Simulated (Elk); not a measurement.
**Rb2NiO2: moments or none**

Wanted: the moments of Rb2NiO2 and the energy gained by spin polarisation.

Calculated with Elk 11.2.3 (patched build); PBE with U = 6.90 eV, J = 0.90 eV on Ni d; all-electron APW+lo, Dirac cores, scalar-relativistic bands.

**1. The starting structure**

Symmetry: I4/mmm, No. 139, tetragonal system. The conventional cell has a = 4.166 Å, b = 4.166 Å, c = 13.146 Å, α = 90.00°, β = 90.00°, γ = 90.00°. Nearest to Rb lie 5 O at 2.86 to 2.97 Å. Nearest to Ni lie 2 O at 1.67 Å. Nearest to O lie 1 Ni at 1.67 Å and 5 Rb at 2.86 to 2.97 Å. Farther neighbours and most contacts between anions are not listed.

Structure file:

```cif
data_structure
_symmetry_space_group_name_H-M 'P 1'
_symmetry_Int_Tables_number 1
_cell_length_a 7.2029
_cell_length_b 7.2029
_cell_length_c 7.2029
_cell_angle_alpha 146.381
_cell_angle_beta 146.381
_cell_angle_gamma 48.281
_cell_volume 114.08
loop_
_atom_site_label
_atom_site_type_symbol
_atom_site_fract_x
_atom_site_fract_y
_atom_site_fract_z
_atom_site_occupancy
Rb1 Rb 0.34510 0.34510 0.00000 1
Rb2 Rb 0.65490 0.65490 0.00000 1
Ni3 Ni 0.00000 0.00000 0.00000 1
O4 O 0.12730 0.12730 0.00000 1
O5 O 0.87270 0.87270 0.00000 1
```

**2. Start 1: ferro +**

Parallel moments need no larger cell; this start tests for a ferromagnetic state only. A Hubbard term is added for the open shell, at a value in common use.

The last three numbers of an atom's line are a seed field in its sphere. It points against the wanted moment and shrinks by the factor reducebf each loop.

The input, elk.in:

```
tasks
  0
  33
  73

xctype
  20

rgkmax
  7.0

nempty
  12

swidth
  0.003

reducebf
  0.6

epsengy
  1e-05

maxscl
  100

lmaxi
  2

spinpol
  .true.

sppath
  './'

avec
  -3.93629951760 3.93629951760 12.42116981717
  3.93629951760 -3.93629951760 12.42116981717
  3.93629951760 3.93629951760 -12.42116981717

atoms
  3
  'Rb.in'
  2
  0.3451000000 0.3451000000 0.0000000000   0.000000 0.000000 0.000000
  0.6549000000 0.6549000000 0.0000000000   0.000000 0.000000 0.000000
  'Ni.in'
  1
  0.0000000000 0.0000000000 0.0000000000   0.000000 0.000000 -0.300000
  'O.in'
  2
  0.1273000000 0.1273000000 0.0000000000   0.000000 0.000000 0.000000
  0.8727000000 0.8727000000 0.0000000000   0.000000 0.000000 0.000000

ngridk
  6 6 6

dft+u
  1 1
  2 2 0.253570 0.033074

plot3d
  0 0 0
  1 0 0
  0 1 0
  0 0 1
  37 37 37
```

The run is started by

```
OMP_NUM_THREADS=4 elk
```

Numbers of over 12 decimals in the logs are rounded to 6 here.

Output:

```text
Warning(linengy): could not find 1 linearisation energies in s.c. loop 6
Warning(linengy): could not find 1 linearisation energies in s.c. loop 7
Warning(gndstate): core states of species 2 leak from the muffin-tin :   0.7167339070E-02
Warning(gndstate): forces or DFT+U at lmaxo under 8 : 6
  [figures from our tests cut]: type lmaxo 8 and lmaxapw 10

--- INFO.OUT ---
┌─────────────────────────┐
│ Elk code version 11.2.3 │
└─────────────────────────┘

All units are atomic (Hartree, Bohr, etc.)

┌─────────────────────────────────────────────────┐
│ Ground-state run starting from atomic densities │
└─────────────────────────────────────────────────┘

Lattice vectors :
  -3.936299518       3.936299518       12.42116982
   3.936299518      -3.936299518       12.42116982
   3.936299518       3.936299518      -12.42116982

Reciprocal lattice vectors :
 -0.7642457692E-17  0.7981081316      0.2529224461
  0.7981081316     -0.7642457692E-17  0.2529224461
  0.7981081316      0.7981081316      0.3529697245E-17

Unit cell volume      :    769.8369721
Brillouin zone volume :   0.3222113544

Muffin-tin inner radius fraction :   0.1000000000E-01

Nuclei treated as point charges

Species : 1 (Rb)
 parameters loaded from : Rb.in
 name : rubidium
 nuclear charge    :   -37.00000000
 electronic charge :    37.00000000
 atomic mass :    155798.2686
 muffin-tin radius :    2.600000000
 number of radial points in muffin-tin :   1193
 inner part over the whole radius :   0.9947532429E-02
 number on inner part of muffin-tin    :    847
 approximate nuclear radius :   0.7999050501E-04
 number of mesh points to nuclear radius :    413
 atomic positions (lattice), magnetic fields (Cartesian) :
  1 :   0.34510000  0.34510000  0.00000000    0.00000000  0.00000000  0.00000000
  2 :  -0.34510000 -0.34510000  0.00000000    0.00000000  0.00000000  0.00000000

Species : 2 (Ni)
 parameters loaded from : Ni.in
 name : nickel
 nuclear charge    :   -28.00000000
 electronic charge :    28.00000000
 atomic mass :    106991.5231
 muffin-tin radius :    1.778531335
 number of radial points in muffin-tin :    993
 inner part over the whole radius :   0.9897513565E-02
 number on inner part of muffin-tin    :    695
 approximate nuclear radius :   0.7325707712E-04
 number of mesh points to nuclear radius :    341
 atomic positions (lattice), magnetic fields (Cartesian) :
  1 :   0.00000000  0.00000000  0.00000000    0.00000000  0.00000000 -0.30000000

Species : 3 (O)
 parameters loaded from : O.in
 name : oxygen
 nuclear charge    :   -8.000000000
 electronic charge :    8.000000000
 atomic mass :    29165.12205
 muffin-tin radius :    1.333898501
 number of radial points in muffin-tin :    593
 inner part over the whole radius :   0.9918826141E-02
 number on inner part of muffin-tin    :    404
 approximate nuclear radius :   0.5115538663E-04
 number of mesh points to nuclear radius :    176
 atomic positions (lattice), magnetic fields (Cartesian) :
  1 :   0.12730000  0.12730000  0.00000000    0.00000000  0.00000000  0.00000000
  2 :  -0.12730000 -0.12730000  0.00000000    0.00000000  0.00000000  0.00000000

Total number of atoms per unit cell :    5
Total muffin-tin volume :    190.6928951
 ratio of muffin-tin to unit cell volume :   0.2477055559

Spin treatment :
 spin-polarised
 global magnetic field (Cartesian) :    0.000000000       0.000000000       0.000000000
 collinear magnetisation in z-direction

Number of Bravais lattice symmetries :   16
Number of crystal symmetries         :   16
Crystal has inversion symmetry
Real symmetric eigensolver will be used

k-point grid :      6     6     6
k-point offset :    0.000000000       0.000000000       0.000000000
k-point set is reduced with full crystal symmetry group
Total number of k-points :       30

Muffin-tin radius times maximum |G+k| :    7.000000000
 using average radius
Maximum |G+k| for APW functions       :    3.628323522
Maximum (1/2)|G+k|²                   :    6.582365789
Maximum |G| for potential and density :    12.00000000
Constant for pseudocharge density :    8
 order of it for each species :   15  15  13
 order of it for pair densities of each species (exact exchange by exxq0 0: 15) :   15   8   4
Radial integration step length :    1

G-vector grid sizes :     54    54    54
Number of G-vectors :    22371

Maximum angular momentum used for
 APW functions            :    8
 outer part of muffin-tin :    6
 inner part of muffin-tin :    2

Total nuclear charge    :   -118.0000000
Total core charge       :    72.00000000
Total valence charge    :    46.00000000
Total excess charge     :    0.000000000
Total electronic charge :    118.0000000

Effective Wigner radius, rₛ :    1.159158211

Number of empty states         :     60
Total number of valence states :    168
Total number of core states    :     72

Third-order local-orbitals added for an l without core states : T
Total number of local-orbitals :     54

Exchange-correlation functional :     20     0     0
 Perdew-Burke-Ernzerhof, Phys. Rev. Lett. 77, 3865 (1996)
 gradient requirement :    1
 generalised gradient approximation (GGA)

DFT+U calculation
 fully localised limit (FLL)
 see Phys. Rev. B 52, R5467 (1995)
 species : 2 (Ni), l = 2, U =   0.25357000, J =   0.03307400

Smearing type :    3
 Fermi-Dirac
Smearing width :   0.3000000000E-02
Effective electronic temperature (K) :    947.3250744

Mixing type :    3
 Broyden mixing, J. Phys. A: Math. Gen. 17, L317 (1984)

Kohn-Sham potential initialised from atomic data

┌──────────────────────────────┐
│ Self-consistent loop started │
└──────────────────────────────┘

┌─────────────────┐
│ Loop number : 1 │
└─────────────────┘

Energies :
 Fermi                       :    -0.45863313045783E-02
 sum of occupied eigenvalues :     -4462.7600296785
 electron kinetic            :      7827.1006894765
 core electron kinetic       :      7561.0769726986
 Coulomb                     :     -15180.100435922
 Coulomb potential           :     -11915.733717608
 nuclear-nuclear             :     -863.65001278301
 electron-nuclear            :     -16730.597773177
 Hartree                     :      2414.1473500379
 Madelung                    :     -9222.2335771180
 xc potential                :     -374.01324502319
 xc effective B-field        :    -0.94139185579776E-01
 external B-field            :      0.000000
 exchange                    :     -277.31212423096
 correlation                 :     -5.496982
 DFT+U                       :     0.614949
 electron entropic           :    -0.36806407112954E-02
 total energy                :     -7635.1975848255
 (external B-field energy excluded from total)

Density of states at Fermi energy :    116.6044730
[...]
total moment                :    1.999999252

┌─────────────────┐
│ Loop number : 2 │
└─────────────────┘

Energies :
 Fermi                       :     0.88072993971058E-02
 sum of occupied eigenvalues :     -4463.1734442404
 electron kinetic            :      7827.0831221468
 core electron kinetic       :      7560.4412677666
 Coulomb                     :     -15181.505767956
 Coulomb potential           :     -11914.385739109
 nuclear-nuclear             :     -863.65001278301
 electron-nuclear            :     -16734.764129154
 Hartree                     :      2416.9083739812
 Madelung                    :     -9224.3128984010
 xc potential                :     -375.74503197211
 xc effective B-field        :    -0.119026
 external B-field            :      0.000000
 exchange                    :     -277.49332498830
 correlation                 :     -5.497618
 DFT+U                       :     0.668760
 electron entropic           :    -0.19479419340030E-06
 total energy                :     -7636.7448284304
 (external B-field energy excluded from total)

Density of states at Fermi energy :   0.1603242918E-02
 (states/Hartree/unit cell)

Estimated indirect band gap :   0.6971530000E-01
 from k-point 17 to k-point 4
Estimated direct band gap   :   0.7082200853E-01
 at k-point 17

Charges :
 core                        :    72.00000000
 valence                     :    46.00000000
 interstitial                :    8.513311774
 muffin-tins (core leakage)
  species : 1 (Rb)
   atom 1                    :    35.30058569     (  0.9379516134E-04)
   atom 2                    :    35.30058569     (  0.9379516134E-04)
  species : 2 (Ni)
   atom 1                    :    25.42138963     (  0.7274487601E-02)
  species : 3 (O)
   atom 1                    :    6.732063609     (  0.2484032211E-05)
   atom 2                    :    6.732063609     (  0.2484032211E-05)
 total in muffin-tins        :    109.4866882
 total calculated charge     :    117.9924050
 total charge                :    118.0000000
 error                       :   0.7594980371E-02

Moments :
 interstitial                :  -0.2300022672E-01
 muffin-tins
  species : 1 (Rb)
   atom 1                    :  -0.2780894986E-02
   atom 2                    :  -0.2780894986E-02
  species : 2 (Ni)
   atom 1                    :    1.873646666
  species : 3 (O)
   atom 1                    :   0.7745886390E-01
   atom 2                    :   0.7745886390E-01
 total in muffin-tins        :    2.023002604
 total moment                :    2.000002377

RMS change in Kohn-Sham potential (target) :    2.121288315     (  0.1000000000E-05)
Absolute change in total energy (target)   :    1.547243605     (  0.1000000000E-04)

[... loops 3 to 27 left out ...]

┌──────────────────┐
│ Loop number : 28 │
└──────────────────┘

Energies :
 Fermi                       :     0.140942
 sum of occupied eigenvalues :     -4450.4480696432
 electron kinetic            :      7827.6028630739
 core electron kinetic       :      7560.0079741076
 Coulomb                     :     -15179.904685209
 Coulomb potential           :     -11910.659597997
 nuclear-nuclear             :     -863.65001278301
 electron-nuclear            :     -16735.030245399
 Hartree                     :      2418.7755729737
 Madelung                    :     -9224.5748862102
 xc potential                :     -367.30451124674
 xc effective B-field        :    -0.86823444582227E-01
 external B-field            :      0.000000
 exchange                    :     -276.95100353801
 correlation                 :     -5.503032
 DFT+U                       :     0.671842
 electron entropic           :    -0.35025812727204E-09
 total energy                :     -7634.0840157965
 (external B-field energy excluded from total)

Density of states at Fermi energy :   0.1862780922E-05
 (states/Hartree/unit cell)

Estimated indirect band gap :   0.1125598525
 from k-point 1 to k-point 4
Estimated direct band gap   :   0.1138957676
 at k-point 1

Charges :
 core                        :    72.00000000
 valence                     :    46.00000000
 interstitial                :    9.130086417
 muffin-tins (core leakage)
  species : 1 (Rb)
   atom 1                    :    35.42802213     (  0.9299398960E-04)
   atom 2                    :    35.42802213     (  0.9299398960E-04)
  species : 2 (Ni)
   atom 1                    :    25.68064826     (  0.7167338529E-02)
  species : 3 (O)
   atom 1                    :    6.166610529     (  0.2508997877E-05)
   atom 2                    :    6.166610529     (  0.2508997877E-05)
 total in muffin-tins        :    108.8699136
 total calculated charge     :    117.9925355
 total charge                :    118.0000000
 error                       :   0.7464501436E-02

Moments :
 interstitial                :   0.1554443401
 muffin-tins
  species : 1 (Rb)
   atom 1                    :   0.2846782878E-02
   atom 2                    :   0.2846782878E-02
  species : 2 (Ni)
   atom 1                    :    1.493181269
  species : 3 (O)
   atom 1                    :   0.1728464125
   atom 2                    :   0.1728464125
 total in muffin-tins        :    1.844567660
 total moment                :    2.000012000

RMS change in Kohn-Sham potential (target) :   0.2448103700E-06 (  0.1000000000E-05)
Absolute change in total energy (target)   :   0.6426727850E-05 (  0.1000000000E-04)

Convergence targets achieved

┌──────────────────┐
│ Loop number : 29 │
└──────────────────┘

Energies :
 Fermi                       :     0.140943
 sum of occupied eigenvalues :     -4450.4480667397
 electron kinetic            :      7827.6028553314
 core electron kinetic       :      7560.0079771637
 Coulomb                     :     -15179.904671813
 Coulomb potential           :     -11910.659617534
 nuclear-nuclear             :     -863.65001278301
 electron-nuclear            :     -16735.030199033
 Hartree                     :      2418.7755400032
 Madelung                    :     -9224.5748630457
 xc potential                :     -367.30448106518
 xc effective B-field        :    -0.86823534445432E-01
 external B-field            :      0.000000
 exchange                    :     -276.95100256449
 correlation                 :     -5.503032
 DFT+U                       :     0.671842
 electron entropic           :    -0.35024788734211E-09
 total energy                :     -7634.0840092956
 (external B-field energy excluded from total)

Density of states at Fermi energy :   0.1862723702E-05
 (states/Hartree/unit cell)

Estimated indirect band gap :   0.1125600526
 from k-point 1 to k-point 4
Estimated direct band gap   :   0.1138958236
 at k-point 1

Charges :
 core                        :    72.00000000
 valence                     :    46.00000000
 interstitial                :    9.130086671
 muffin-tins (core leakage)
  species : 1 (Rb)
   atom 1                    :    35.42802213     (  0.9299399163E-04)
   atom 2                    :    35.42802213     (  0.9299399163E-04)
  species : 2 (Ni)
   atom 1                    :    25.68064656     (  0.7167339070E-02)
  species : 3 (O)
   atom 1                    :    6.166611260     (  0.2508998351E-05)
   atom 2                    :    6.166611260     (  0.2508998351E-05)
 total in muffin-tins        :    108.8699133
 total calculated charge     :    117.9925355
 total charge                :    118.0000000
 error                       :   0.7464501961E-02

Moments :
 interstitial                :   0.1554438647
 muffin-tins
  species : 1 (Rb)
   atom 1                    :   0.2846759732E-02
   atom 2                    :   0.2846759732E-02
  species : 2 (Ni)
   atom 1                    :    1.493182348
  species : 3 (O)
   atom 1                    :   0.1728461340
   atom 2                    :   0.1728461340
 total in muffin-tins        :    1.844568136
 total moment                :    2.000012000

┌──────────────────────────────┐
│ Self-consistent loop stopped │
└──────────────────────────────┘

Warning : core states of species 2 leak from the muffin-tin :   0.7167339070E-02

Warning : forces or DFT+U at lmaxo under 8 : 6

Wrote STATE.OUT
```

It took 5.7 min on 4 threads of Arm Neoverse V1, shared host; peak memory 0.49 GiB.

Spin moment in the muffin-tin sphere by atom:

| atom | spin moment in the muffin-tin sphere (μB) |
| --- | --- |
| Rb1 | 0.00 |
| Rb2 | 0.00 |
| Ni3 | 1.49 |
| O4 | 0.17 |
| O5 | 0.17 |

Read from the output:

```yaml
density_of_states_at_the_fermi_level: 6.85e-8 states/eV/cell
moment_between_the_spheres: 0.1554 μB
magnetization: 2.000 μB
final_state: ferromagnetic
```

After 29 cycles the largest moment stands at 1.49 μB.

(Part 1 of 3 ends here.)

[Logs and program files are shortened in this print: banners, set-up blocks, solver, clock and traceback lines can be left out without a mark of their own.]

[Logs are printed without paths, hosts, clocks, repeated set-up lines and the standing remarks that a program may print on its own settings, such as how far it seeks lower states.]

[Hosts, paths, dates, database ids (printed as entryN), source tags and the programs' standing remarks are cut or masked in the printed files.]

[Where a cell is said to come from a database of computed structures, the database is the Materials Project.]
